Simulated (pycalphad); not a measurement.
# Effect of Cu content in Mg-Cu-Zn

Source of the numbers: pycalphad with the COST 507 light-alloy database (1999); pressure 1 atm. These are 1990s assessments: newer ones move some temperatures and phases. Amounts are mole fractions of atoms.

```
alloy                      liquidus (K)  first solid  solidus (K)                           phases at 370 K
-------------------------  ------------  -----------  -----------  ----------------------------------------
Mg-1.096Cu-21.89Zn (wt.%)           ___          hcp          ___                                       ___
Mg-2.178Cu-21.74Zn (wt.%)           834          hcp          642                       hcp 0.80, MGZN 0.20
Mg-4.298Cu-21.45Zn (wt.%)           826          hcp          656       hcp 0.82, LAVES_C36 0.11, MGZN 0.07
Mg-8.373Cu-20.9Zn (wt.%)            809          hcp          685  hcp 0.80, LAVES_C15 0.11, LAVES_C36 0.09
Mg-12.24Cu-20.37Zn (wt.%)           791          hcp          716                  hcp 0.77, LAVES_C15 0.23
```

### Question
Fill in the missing entries.

### Answer

- Mg-1.096Cu-21.89Zn (wt.%), liquidus (K): 838
- Mg-1.096Cu-21.89Zn (wt.%), solidus (K): 627
- Mg-1.096Cu-21.89Zn (wt.%), phases at 370 K: hcp 0.81, MGZN 0.19

Database names, with the compositions (at.%) that they take in these runs: LAVES_C36: Zn 50-54 Mg 33 Cu 12-17; MGZN: Zn 46-49 Mg 48 Cu 3-6; LAVES_C15: Zn 39-45 Mg 33 Cu 22-27.
